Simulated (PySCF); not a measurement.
Gas-phase reaction: 4 SiH₃ + 5 C₂H₄ ⇌ 2 vinylsilane + 2 (CH₃)₃SiH

Computed with PySCF and rigid-rotor harmonic-oscillator thermochemistry at 1 bar. † marks an energy on the PBE0/def2-TZVP geometry and frequencies; other levels use their own. MP2 freezes the core. 6-31G* has spherical d functions here. Open shells (unrestricted): SiH₃ (multiplicity 2); the rest are closed-shell singlets. B3LYP is the form with VWN-RPA correlation. MP2 isn't extrapolated to the basis-set limit; its ΔH°(298 K) is -1118.6 kJ in def2-SVP and -1194.5 kJ in def2-TZVPP. The harmonic model lacks anharmonicity and excited electronic states, which grow with temperature; levels with a mode under 35 cm⁻¹ are left out. Internal rotation in vinylsilane, (CH₃)₃SiH is treated as a harmonic vibration of one conformer, which makes the entropy rough.

ΔH° and ΔS° at 298 K: B3LYP/6-31G* -1071 kJ, -727 J/K; B3LYP/def2-TZVP† -1052 kJ, -727 J/K; BLYP/def2-TZVP† -984 kJ, -727 J/K; HF/6-31G* -920 kJ, -735 J/K; MP2/def2-SVP† -1119 kJ, -727 J/K.

### Question
With the heat capacities included, give log10 K (1 bar) at 500, 600, 1600, 1800, 2000 K from B3LYP/6-31G*, B3LYP/def2-TZVP†, BLYP/def2-TZVP†, HF/6-31G*, MP2/def2-SVP†.

### Answer
```json
[
 {"T (K)": "500", "B3LYP/6-31G*": "74.0", "B3LYP/def2-TZVP†": "72.0", "BLYP/def2-TZVP†": "65.0", "HF/6-31G*": "57.9", "MP2/def2-SVP†": "79.0"},
 {"T (K)": "600", "B3LYP/6-31G*": "55.5", "B3LYP/def2-TZVP†": "53.9", "BLYP/def2-TZVP†": "48.0", "HF/6-31G*": "42.0", "MP2/def2-SVP†": "59.7"},
 {"T (K)": "1600", "B3LYP/6-31G*": "-0.9", "B3LYP/def2-TZVP†": "-1.4", "BLYP/def2-TZVP†": "-3.6", "HF/6-31G*": "-6.2", "MP2/def2-SVP†": "0.8"},
 {"T (K)": "1800", "B3LYP/6-31G*": "-4.5", "B3LYP/def2-TZVP†": "-4.8", "BLYP/def2-TZVP†": "-6.8", "HF/6-31G*": "-9.2", "MP2/def2-SVP†": "-2.9"},
 {"T (K)": "2000", "B3LYP/6-31G*": "-7.3", "B3LYP/def2-TZVP†": "-7.6", "BLYP/def2-TZVP†": "-9.3", "HF/6-31G*": "-11.6", "MP2/def2-SVP†": "-5.8"}
]
```
